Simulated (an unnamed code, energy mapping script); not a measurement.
# MnTlTe2: energy mapping under PBE+U (4 eV)

Wanted: the magnetic order of MnTlTe2, its couplings and an estimate of its ordering temperature, by PBE+U (4 eV).

Calculated with the unnamed code; PBE with U = 4 eV on Mn d, ortho-atomic projectors; plane waves, U on orthogonalised atomic orbitals unless named otherwise, collinear spin, no spin–orbit coupling.

## Step 1: Set-up

Symmetry: R3m, No. 160, trigonal system. Conventional cell: a = 4.222 Å, b = 4.222 Å, c = 23.884 Å, α = 90.00°, β = 90.00°, γ = 120.00°. Nearest to Mn lie 6 Te at 2.89 to 2.91 Å. Nearest to Tl lie 6 Te at 3.42 to 3.43 Å. Nearest to Te lie 3 Mn at 2.91 Å and 3 Tl at 3.42 Å. Nearest to Te lie 3 Mn at 2.89 Å and 3 Tl at 3.43 Å. invented: TlCrS2 (R3m) with Te for S, Mn for Cr. Farther neighbours and most contacts between anions are not listed.

This cell was built for the study (invented: TlCrS2 (R3m) with Te for S, Mn for Cr), not taken from an experiment; the compound need not form in this structure.

The cell was relaxed beforehand in the unnamed code under PBE with U = 4 eV on Mn d, ortho-atomic projectors, from parallel moments.

The U corrects the self-interaction that lets semilocal functionals spread d and f electrons too far. Its value here is typed, not computed.

## Step 2: A first run with parallel moments

One run in the crystal's own cell, under PBE with U = 3.6 eV on Mn d, ortho-atomic projectors, shows which elements keep a moment. Transition or f elements with 0.3 μB or more enter the spin model; moments induced on other atoms do not.

Contents of input.yaml:

```yaml
crystal:
  lattice:
    - [2.110812545, 1.218678191, 7.961465255]
    - [-2.110812545, 1.218678191, 7.961465255]
    - [0.0, -2.437356382, 7.961465255]
  atoms:
    - { symbol: Mn, position: [0.999470699, 0.999470699, 0.999470699], spin: 4.5 }
    - { symbol: Tl, position: [0.16674122, 0.16674122, 0.16674122] }
    - { symbol: Te, position: [0.399650913, 0.399650913, 0.399650913] }
    - { symbol: Te, position: [0.600837168, 0.600837168, 0.600837168] }
magnetization:
  spin_polarized: true
kpoints:
  mp_grid: { grid: [7, 7, 7] }
hamiltonian:
  xc: pbe
  hubbard:
    sites: [{ species: Mn, l: d, u_eff: 3.6 }]
    projectors: ortho-atomic
scf:
  occupations: { method: fermi_dirac, width: 0.05 }
output:
  eigenvalues: true
```

Launch:

```
> dft run input.yaml --threads 4 --pin off --max-ram 8192MiB --backend cpu --events-out ev --progress --plain --runs-dir out
```

Numbers of over 12 decimals in the logs are rounded to 6 here.

The log of the run:

```text
basis.fft_grid_basis auto: the FFT boxes are laid along the combinations [[1, 0, -1], [0, 1, -1], [0, 0, 1]] of the cell's own vectors, 4.222, 4.222 and 8.326 Å long. The dense box has 30×30×60 points. Along the cell's own vectors, as sized, it would have 60×60×60, 4.00 times as many. Of the 6 symmetry operations that the crystal satisfies within crystal.symmetry.tolerance (time reversal apart; of a slab, those that  [...]
Engine: dft, aarch64-unknown-linux-gnu
Pseudopotentials: kind: paw
Pseudopotential: Mn, paw, valence charge 15, recommended cutoff 420 eV (normal), Mn.paw
Pseudopotential: Tl, paw, valence charge 13, recommended cutoff 420 eV (normal), Tl.paw
Pseudopotential: Te, paw, valence charge 16, recommended cutoff 420 eV (normal), Te.paw
Functional definition: PBE
  parameter kappa = 0.804
  parameter beta = 0.066725
  exchange = pbe_x(kappa = kappa, mu = beta*pi^2/3)
  correlation = pbe_c(beta = beta)
Crystal: 4 atoms, lattice volume = 122.880 Å³
Basis set: ecut = 420 eV, 2349 PW (Γ), FFT grids on a1−a3, a2−a3, a3
Bands: 39, of which v1, the nominal top of the filled ones, is band 30 counted from 1 (29 counted from 0)
Symmetry: 6 space group operations
Space group: R3m (ITA 160), of the structure as read, at distance tolerance 5.0e-5 Å
Magnetic group: BNS 160.65 (UNI 1295), of the structure as read, at distance tolerance 5.0e-5 Å
k-points: 44 of 343 (time reversal used)
Non-local potential: Mn, projectors of the file, l = 0: 3, l = 1: 2, l = 2: 3, l = 3: 1
Non-local potential: Tl, projectors of the file, l = 0: 2, l = 1: 2, l = 2: 2, l = 3: 1
Non-local potential: Te, projectors of the file, l = 0: 2, l = 1: 2, l = 2: 2, l = 3: 2
PAW form: soft (Blöchl's): semilocal exchange-correlation on the pseudo side does not see the compensation charge
PAW one-centre angular grid: Mn, 590 points (default); XC on 64 Gauss nodes
PAW one-centre angular grid: Tl, 590 points (default); XC on 64 Gauss nodes
PAW one-centre angular grid: Te, 590 points (default); XC on 64 Gauss nodes
Initial density: superposition of atomic densities (chi_scale 0.1, normalization cell)
Starting moments: Σ|m| = 4.5 μB on 1 of 4 sites
Initial wavefunctions: pseudopotential atomic-orbital guess
Functional: x = pbe(κ = 0.804, μ = 0.219515), c = pbe(β = 0.066725)
iter 1 solved again at ethr=1.46e-3 eV; its pass at ethr=3.10e-3 eV (dr2=8.75e-1 eV) is discarded
SCF iter   1: F=—  HF=-29302.347447 eV  |F-HF|=—  |Δ(HF+E_count)|=         —  Δρ=1.41e-2 (↑1.41e-2 ↓1.37e-2)  dr2=8.84e-1  dr2_m=1.08e-1  M=4.254 μB ∫|m|=4.949 μB  β_m=1.00  ethr=1.46e-3  ⟨swp⟩=1.0  Hψ=18029  notcnv=0
[...]
SCF iter   9: F=—  HF=-29302.703523 eV  |F-HF|=—  |Δ(HF+E_count)|=   5.53e-5  Δρ=1.15e-4 (↑1.15e-4 ↓1.03e-4)  dr2=1.55e-4  dr2_m=5.01e-7  M=4.182 μB ∫|m|=5.197 μB  β_m=0.78  ethr=3.68e-7  ⟨swp⟩=2.0  Hψ=5739  notcnv=0  defer=161
SCF iter  10: F=—  HF=-29302.703524 eV  |F-HF|=—  |Δ(HF+E_count)|=   1.34e-6  Δρ=6.64e-5 (↑6.64e-5 ↓5.51e-5)  dr2=4.77e-5  dr2_m=9.19e-8  M=4.181 μB ∫|m|=5.198 μB  β_m=0.87  ethr=2.59e-7  ⟨swp⟩=2.1  Hψ=4140  notcnv=0  defer=161
SCF iter  11: F=—  HF=-29302.703529 eV  |F-HF|=—  |Δ(HF+E_count)|=   4.23e-6  Δρ=3.47e-5 (↑3.47e-5 ↓2.15e-5)  dr2=1.54e-5  dr2_m=2.82e-7  M=4.182 μB ∫|m|=5.198 μB  β_m=0.93  ethr=7.95e-8  ⟨swp⟩=2.0  Hψ=4207  notcnv=0  defer=161
SCF iter  12: F=—  HF=-29302.703530 eV  |F-HF|=—  |Δ(HF+E_count)|=   1.36e-6  Δρ=1.18e-5 (↑1.18e-5 ↓9.54e-6)  dr2=8.46e-7  dr2_m=2.97e-9  M=4.182 μB ∫|m|=5.198 μB  β_m=0.97  ethr=2.56e-8  ⟨swp⟩=2.0  Hψ=4044  notcnv=0  defer=161
SCF iter  13: F=-29302.703530 eV  HF=-29302.703530 eV  |F-HF|=1.54e-8  |Δ(HF+E_count)|=   3.02e-8  Δρ=2.13e-6 (↑1.88e-6 ↓2.13e-6)  dr2=3.35e-8  dr2_m=1.12e-10  M=4.182 μB ∫|m|=5.198 μB  ethr=1.67e-10  ⟨swp⟩=8.1  Hψ=12118  notcnv=0
SCF 1 converged in 13 iterations: F = -29302.703530 eV  dr2 = 3.35e-8
[...]
SCF converged after 13 iterations
Magnetization: 4.1816 μB (32.0908 up, 27.9092 down)
Absolute magnetization: 5.1970 μB (∫|ρ↑−ρ↓|, with the PAW one-centre terms)
Spin contamination: 0.5210 ħ² per cell (⟨S²⟩ above its minimum at these occupations)
Per-site moments (μB) at R_I (Å): [(4.444509, 1.193632), (0.00549363, 1.410592), (-0.177187, 1.201914), (-0.170281, 1.193632)]
Free energy (F): -29302.703530 eV
Harris-Foulkes:  -29302.703530 eV  (|F-HF|=1.54e-8)
Internal energy: -29302.690174 eV  (E = F + TS)
E sigma→0 (E₀):  -29302.696852 eV
Entropy (-TS):   -0.013355 eV (-3.339 meV/atom)
Fermi energy:    8.303802 eV
--- Per-component energies (eV) ---
  E_band       = -884.076290
  E_kinetic    = 989.218278
  E_local      = -6422.521733  (includes V_loc(G=0)·N_el)
  E_nonlocal   = -51.354614
  E_hartree    = 3219.144873
  E_xc         = -589.166416
  E_vxc        = -490.526370  (∫ρ·V_xc dr)
  E_hubbard    = 0.746222  (on-site DFT+U / exact-exchange correction)
  E_vhub       = -8.112864  (the Hubbard potential's part of the band-sum identity)
  E_paw        = -20794.167415  (= ΣΔE_a)
  E_vpaw       = -1339.069281  (= ΣTr[D̂ρ^β])
  E_aug_tail   = -0.000340  (compensation charges beyond the density's cutoff)
  E_ewald      = -5654.589030
  E_smearing   = -0.013355  (= −TS)
  E_closure    = -0.000000  (closes the sum)
  Σ components = -29302.703530   (vs F -29302.703530, Δ=0.00e0)
--- Band table (eV; the first three rows and the last of 88) ---
  k-point 0 ↑: bands = [... 26 lower, 3.3850, 6.6776, 7.1944, 8.2522, 8.2522, 8.8768, 8.8768, 11.7428, ... 5 higher]
  k-point 1 ↑: bands = [... 26 lower, 3.4019, 5.9395, 7.3152, 7.7752, 7.8997, 8.4455, 8.7822, 11.5506, ... 5 higher]
  k-point 2 ↑: bands = [... 26 lower, 3.4701, 4.8532, 6.1518, 7.3033, 7.6608, 8.0022, 8.4779, 10.3191, ... 5 higher]
  k-point 43 ↓: bands = [... 26 lower, 7.9660, 8.5709, 10.6125, 10.9237, 11.0655, 11.1199, 11.2944, 12.3416, ... 5 higher]
Occupation matrices written to <dir>
```

Wall time 16 s (4 threads of Arm Neoverse V1, shared host); peak memory 0.67 GiB; 60 s of CPU time.

Spin moment in the sphere by atom:

| atom | spin moment in the sphere (μB) |
| --- | --- |
| Mn1 | 4.44 |
| Tl2 | 0.01 |
| Te3 | -0.18 |
| Te4 | -0.17 |

The run ends ferromagnetic; Mn carries the moments.

## Step 3: A run to fix the orbital filling

A corrected shell can settle in several orbital fillings. One parallel run, with an occupation width a fifth wider than the orders use, therefore is to supply the occupation matrices. All orders start from them.

input.yaml, the sections that differ from step 2:

```yaml
kpoints:
  mp_grid: { grid: [10, 10, 10] }
hamiltonian:
  xc: pbe
  hubbard:
    sites: [{ species: Mn, l: d, u_eff: 4.0 }]
    projectors: ortho-atomic
scf:
  occupations: { method: fermi_dirac, width: 0.06 }
# crystal, magnetization, output: as in step 2
```

The log of the run:

```text
[...]
Crystal: 4 atoms, lattice volume = 122.880 Å³
Basis set: ecut = 420 eV, 2349 PW (Γ), FFT grids on a1−a3, a2−a3, a3
Bands: 39, of which v1, the nominal top of the filled ones, is band 30 counted from 1 (29 counted from 0)
Symmetry: 6 space group operations
[...]
k-points: 116 of 1000 (time reversal used)
[...]
Starting moments: Σ|m| = 4.5 μB on 1 of 4 sites
[...]
SCF iter  14: F=-29302.611030 eV  HF=-29302.611030 eV  |F-HF|=1.14e-8  |Δ(HF+E_count)|=  5.82e-10  Δρ=1.84e-6 (↑1.74e-6 ↓1.84e-6)  dr2=2.37e-8  dr2_m=2.76e-11  M=4.150 μB ∫|m|=5.256 μB  ethr=1.67e-10  ⟨swp⟩=7.1  Hψ=34176  notcnv=0
SCF 1 converged in 14 iterations: F = -29302.611030 eV  dr2 = 2.37e-8
[...]
SCF converged after 14 iterations
Magnetization: 4.1497 μB (32.0749 up, 27.9251 down)
Absolute magnetization: 5.2546 μB (∫|ρ↑−ρ↓|, with the PAW one-centre terms)
[...]
Per-site moments (μB) at R_I (Å): [(4.468871, 1.193632), (-0.000439241, 1.410592), (-0.189850, 1.201914), (-0.183182, 1.193632)]
Free energy (F): -29302.611030 eV
[...]
Internal energy: -29302.585357 eV  (E = F + TS)
E sigma→0 (E₀):  -29302.598194 eV
Entropy (-TS):   -0.025673 eV (-6.418 meV/atom)
Fermi energy:    8.311894 eV
[...]
--- Band table (eV; the first three rows and the last of 232) ---
  k-point 0 ↑: bands = [... 26 lower, 3.1555, 6.6766, 7.2100, 8.2604, 8.2604, 8.8643, 8.8643, 11.7453, ... 5 higher]
  k-point 1 ↑: bands = [... 26 lower, 3.1681, 6.2697, 7.3031, 8.0450, 8.0651, 8.5555, 8.8279, 11.9907, ... 5 higher]
  k-point 2 ↑: bands = [... 26 lower, 3.2066, 5.4588, 6.9588, 7.6595, 7.7057, 8.2679, 8.6660, 10.9784, ... 5 higher]
  k-point 115 ↓: bands = [... 26 lower, 8.2136, 9.1902, 10.8430, 10.8430, 10.8749, 11.4546, 11.4546, 11.6674, ... 5 higher]
Occupation matrices written to <dir>
```

It took 42 s on 4 threads; peak memory 1.1 GiB.

This step gave:

```yaml
final_state: ferromagnetic
electrons_in_the_corrected_shells: 5.320 e
largest_moment: 4.469 μB
```

## Step 4: Run 1 (parallel; cell A, 8 atoms)

The parallel order is the zero of energy for this cell and mesh.

Contents of input.yaml:

```yaml
crystal:
  lattice:
    - [-4.22162509, 0.0, 0.0]
    - [0.0, 7.312069146, 0.0]
    - [2.110812545, -1.218678191, -7.961465255]
  atoms:
    - { symbol: Mn, position: [0.500793952, 0.50026465, 0.001587903], spin: 4.5 }
    - { symbol: Mn, position: [0.000793952, 0.000264651, 0.001587903], spin: 4.5 }
    - { symbol: Tl, position: [0.74988817, 0.91662939, 0.49977634] }
    - { symbol: Tl, position: [0.24988817, 0.41662939, 0.49977634] }
    - { symbol: Te, position: [0.40052363, 0.800174544, 0.801047261] }
    - { symbol: Te, position: [0.90052363, 0.300174544, 0.801047261] }
    - { symbol: Te, position: [0.098744248, 0.699581416, 0.197488496] }
    - { symbol: Te, position: [0.598744248, 0.199581416, 0.197488496] }
magnetization:
  spin_polarized: true
kpoints:
  mp_grid: { grid: [9, 5, 9] }
hamiltonian:
  xc: pbe
  hubbard:
    sites:
      - { species: Mn, l: d, u_eff: 4.0 }
      - { site: 0, l: d, u_eff: 4.0, starting_ns: [{ spin: up, occupation_matrix: mn1_major }, { spin: down, occupation_matrix: mn1_minor }] }
      - { site: 1, l: d, u_eff: 4.0, starting_ns: [{ spin: up, occupation_matrix: mn1_major }, { spin: down, occupation_matrix: mn1_minor }] }
    projectors: ortho-atomic
    occupation_matrices:
      mn1_major:
        matrix:
          - [0.997, 0.0, 0.0, 0.0, 0.0]
          - [0.0, 0.982, 0.0, 0.0, -0.012]
          - [0.0, 0.0, 0.982, -0.012, 0.0]
          - [0.0, 0.0, -0.012, 0.988, 0.0]
          - [0.0, -0.012, 0.0, 0.0, 0.988]
      mn1_minor:
        matrix:
          - [0.024, 0.0, 0.0, 0.0, 0.0]
          - [0.0, 0.109, 0.0, 0.0, 0.063]
          - [0.0, 0.0, 0.109, 0.063, 0.0]
          - [0.0, 0.0, 0.063, 0.071, 0.0]
          - [0.0, 0.063, 0.0, 0.0, 0.071]
scf:
  occupations: { method: fermi_dirac, width: 0.05 }
output:
  eigenvalues: true
  write_density: true
  write_potential: true
  elf: true
  volumetric_format: npy
```

The log of the run:

```text
[...]
Crystal: 8 atoms, lattice volume = 245.761 Å³
Basis set: ecut = 420 eV, 4757 PW (Γ)
Bands: 78, of which v1, the nominal top of the filled ones, is band 60 counted from 1 (59 counted from 0)
Symmetry: 4 space group operations
[...]
k-points: 115 of 405 (time reversal used)
[...]
Starting moments: Σ|m| = 9 μB on 2 of 8 sites
[...]
SCF iter  15: F=-58605.220856 eV  HF=-58605.220856 eV  |F-HF|=1.47e-9  |Δ(HF+E_count)|=  4.95e-10  Δρ=5.71e-7 (↑5.71e-7 ↓5.63e-7)  dr2=3.69e-9  dr2_m=3.80e-10  M=8.268 μB ∫|m|=10.536 μB  ethr=5.17e-11  ⟨swp⟩=1.0  Hψ=46323  notcnv=0
SCF 1 converged in 15 iterations: F = -58605.220856 eV  dr2 = 3.69e-9
[...]
SCF converged after 15 iterations
an eigenvalue changed by more than its tolerance at an iteration that met the thresholds in force, so the SCF went on 1 time: the last check found none over its tolerance
Magnetization: 8.2681 μB (64.1341 up, 55.8659 down)
Absolute magnetization: 10.5333 μB (∫|ρ↑−ρ↓|, with the PAW one-centre terms)
[...]
Per-site moments (μB) at R_I (Å): [(4.468099, 1.193632), (4.468099, 1.193632), (-0.00159509, 1.410592), (-0.00159509, 1.410592), (-0.194964, 1.201914), (-0.194964, 1.201914), (-0.187120, 1.193632), (-0.187120, 1.193632)]
Free energy (F): -58605.220856 eV
[...]
Internal energy: -58605.188933 eV  (E = F + TS)
E sigma→0 (E₀):  -58605.204894 eV
Entropy (-TS):   -0.031923 eV (-3.990 meV/atom)
Fermi energy:    8.310288 eV
[...]
--- Specified on-site occupations, and those of the state reported ---
  electrons in the specified blocks: 10.6420 specified, 10.6419 found
  site 0 (l=d) ↓: largest change of an orbital's occupation 0.0007; electrons 0.3840 specified, 0.3843 found; spectral distance 0.0009
[...]
site 1 (l=d) ↑: largest change of an orbital's occupation 0.0005; electrons 4.9370 specified, 4.9366 found; spectral distance 0.0005
[...]
--- Band table (eV; the first three rows and the last of 230) ---
  k-point 0 ↑: bands = [... 56 lower, 6.0329, 6.6783, 6.8453, 7.2123, 8.1946, 8.2613, 8.2617, 8.4522, ... 14 higher]
  k-point 1 ↑: bands = [... 56 lower, 6.2149, 6.2674, 6.8157, 7.6509, 8.2308, 8.2525, 8.2714, 8.2718, ... 14 higher]
  k-point 2 ↑: bands = [... 56 lower, 5.7356, 6.5717, 6.7481, 7.8164, 8.2701, 8.2991, 8.2996, 8.3963, ... 14 higher]
  k-point 114 ↓: bands = [... 56 lower, 9.9793, 10.1093, 10.4374, 10.5609, 10.8444, 10.9597, 11.1113, 11.1916, ... 14 higher]
Occupation matrices written to <dir>
```

The job ended after 3.7 min (4 threads; peak memory 3.3 GiB; 14 min of CPU time).

Spin moment in the sphere by atom:

```
atom  spin moment in the sphere (μB)
 Mn1                            4.47
 Mn2                            4.47
 Tl3                            0.00
 Tl4                            0.00
 Te5                           -0.19
 Te6                           -0.19
 Te7                           -0.19
 Te8                           -0.19
```

The run ends ferromagnetic.

Spin density in the ab plane at fractional z = 0.002, with atoms of Mn within 0.2 Å of it.

Ten even steps from '0' (0.0 e/Å³) to '9' (7.7 e/Å³), each cell a mean:
```
63000000000014
21000000000001
00000000000000
00000000000000
00000000000000
00000000000000
00000000000000
00000000000000
00000000000000
00000011000000
00000134200000
00000279510000
00000157400000
00000011100000
00000000000000
00000000000000
00000000000000
00000000000000
00000000000000
00000000000000
00000000000000
10000000000000
53000000000013
95100000000026
```
Columns run along a (4.2 Å), rows up along b (7.3 Å). Atoms in or near the plane, at fractional coordinates: Mn at (0.50, 0.50), Mn at (0.00, 0.00).

ELF in the ab plane at fractional z = 0.002, with atoms of Mn within 0.2 Å of it. It is the smooth field of the valence electrons, not physical close to the nuclei.

Ten even steps from '0' (0.13) to '9' (0.88), each cell a mean:
```
97300000000158
64100111110025
10001222211000
00001222211000
11000122210001
22100122100012
32100011100022
33210000000123
33210000000123
22100134300122
11100478620011
00001699840000
00001589730000
11100245410011
22100011000122
22110000000122
22100011100012
21000122210012
11000223210001
00001233321000
00001233321000
42001222210013
86300111100047
98400000000169
```
Columns run along a (4.2 Å), rows up along b (7.3 Å). Atoms in or near the plane, at fractional coordinates: Mn at (0.50, 0.50), Mn at (0.00, 0.00).

(Part 1 of 3 ends here.)

[Logs and program files are shortened in this print: banners, set-up blocks, solver, clock and traceback lines can be left out without a mark of their own.]

[Logs are printed without paths, hosts, clocks, repeated set-up lines and the standing remarks that a program may print on its own settings, such as how far it seeks lower states.]

[Hosts, paths, dates, database ids (printed as entryN), source tags and the programs' standing remarks are cut or masked in the printed files.]

[Where a cell is said to come from a database of computed structures, the database is the Materials Project.]
